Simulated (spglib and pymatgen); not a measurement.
Space group P6₃mc (No. 186); a = 4.466 Å, b = 4.466 Å, c = 8.029 Å, α = 90.00°, β = 90.00°, γ = 120.00°

```csv
atom,site,symmetry,x,y,z
Pr,2a,3m.,0.0000,0.0000,0.2507
Ge,2b,3m.,0.3333,0.6667,0.4740
Au,2b,3m.,0.3333,0.6667,0.0153
```

Task: Describe the stacking of atomic layers parallel to (101) and the surface mesh of an ideal cut.

Result: Surface mesh 4.466 Å × 9.187 Å, angle 104.1°, area 39.80 Å². The stacking repeats (up to a lateral shift) every 3.484 Å. Layers (atoms within 0.1 Å grouped), per mesh:

```tsv
layer	height (Å)	atoms	gap to next (Å)
1	0.00	Au	0.24
2	0.24	Pr	0.34
3	0.58	Au	1.02
4	1.60	Ge	0.38
5	1.98	Pr	0.20
6	2.18	Ge	1.31
```

Structure: Materials Project mp-1019094, relaxed with DFT. By spglib and pymatgen, symprec 0.01 Å.
